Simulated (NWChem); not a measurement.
System: C2H6O2Si; SMILES O=CCO[SiH3]

```xyz
11

O     -0.7863     2.3595     0.0000
C      0.3525     1.9933     0.0000
C      0.8017     0.5537     0.0000
O     -0.2712    -0.3189     0.0000
Si    -0.1578    -1.9832     0.0000
H      1.2114     2.7189     0.0000
H      1.4636     0.4267     0.8848
H      1.4636     0.4267    -0.8848
H     -1.5505    -2.4992     0.0000
H      0.5786    -2.4572     1.2138
H      0.5786    -2.4572    -1.2138
```
Atoms are numbered in this order, from 1.

Program: NWChem. The geometry was optimised at PBE0/def2-SVP.

Task: Among these, which level gives the highest value of “highest occupied level (eV)”?
(A) B3LYP/cc-pVTZ
(B) B3LYP/aug-cc-pVDZ
(C) B3LYP/cc-pVDZ

Result: C, B3LYP/cc-pVDZ. Values: B3LYP/aug-cc-pVDZ -7.38; B3LYP/cc-pVTZ -7.32; B3LYP/cc-pVDZ -7.05
